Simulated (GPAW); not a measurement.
Band structure of SrO (Cm, 2 atoms in the cell).

```yaml
crystal:
  lattice:
    - [0.00000, 2.58379, 2.58379]
    - [2.58379, 0.00000, 2.58379]
    - [2.58379, 2.58379, 0.00000]
  atoms:
    - { symbol: Sr, position: [0.49868, 0.49862, 0.50509] }
    - { symbol: O, position: [0.00132, 0.00138, 0.99491] }
```

Method: PBE, GPAW PAW datasets PBE (gpaw-data 1.0.1) (plane waves; GPAW).

Settings: mode = pw; ecut = 950 eV; xc = PBE; kpts = 8 8 8; mesh shift (steps) = 0 0 0; occupations.name = fermi-dirac; occupations.width = 0.01 eV; nbands = -6; convergence.forces = 0.001 eV/Å; convergence.bands = -4; symmetry.symmorphic = false; symmetry.tolerance = 0.0005; maxiter = 150; bandpath_npoints = 40.

The starting cell comes from a database of computed structures (which also holds hypothetical and non-ambient phases and stackings), without a prior relaxation at this level. Its atoms were displaced at random from the sites of space group no. 225.

### Question
Predict the gap along the standard path and the places of the band edges.

### Answer
The gap along the path is 3.37 eV, from Γ to X; the smallest direct gap on it is 3.46 eV.

Levels in eV from the top of the valence band on the SCF mesh, bands 5 to 12:
```json
[
 {"point": "Γ", "5": "-14.00", "6": "0.00", "7": "0.00", "8": "0.00", "9": "3.91", "10": "6.26", "11": "6.26", "12": "6.26"},
 {"point": "X", "5": "-14.34", "6": "-0.43", "7": "-0.09", "8": "-0.09", "9": "3.37", "10": "7.75", "11": "10.16", "12": "10.20"},
 {"point": "W", "5": "-13.42", "6": "-1.07", "7": "-0.42", "8": "-0.42", "9": "6.03", "10": "6.03", "11": "8.58", "12": "11.09"},
 {"point": "K", "5": "-13.58", "6": "-0.92", "7": "-0.54", "8": "-0.46", "9": "4.83", "10": "7.86", "11": "8.68", "12": "10.12"},
 {"point": "L", "5": "-12.83", "6": "-2.10", "7": "-1.05", "8": "-1.05", "9": "6.55", "10": "8.29", "11": "8.83", "12": "8.84"},
 {"point": "U", "5": "-13.58", "6": "-0.92", "7": "-0.54", "8": "-0.46", "9": "4.83", "10": "7.85", "11": "8.68", "12": "10.12"}
]
```
